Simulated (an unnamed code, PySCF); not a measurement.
The unnamed code was given this input:
Input for the unnamed code:
```yaml
crystal:
  periodic: [false, false, false]
  atoms:
    - {symbol: Al, position_ang: [-0.00000000, -0.00000000, -0.78722816]}
    - {symbol: F, position_ang: [0.00000000, 0.00000000, 1.13710734]}
basis:
  gaussian:
    orbitals: STO-3G
hamiltonian:
  xc: {name: BHLYP}
total_charge: -1
magnetization: {spin_polarized: true, initial_magnetization: 1}
accuracy: high
```

Task: Write the same job for PySCF.

Result: Several could match; the one computed here: 
```python
from pyscf import gto, scf, dft

mol = gto.M(
    atom='''
Al   -0.000000   -0.000000   -0.787228
F     0.000000    0.000000    1.137107
''',
    basis='sto-3g',
    charge=-1,
    spin=1,
    verbose=3,
)

mf = dft.UKS(mol)
mf.xc = 'bhandhlyp'
mf.grids.atom_grid = (99, 590)
mf.grids.prune = None
mf.kernel()
```

Both were run: the unnamed code gave -337.487571 Eh and PySCF -337.487571 Eh, 0.001 mEh apart.
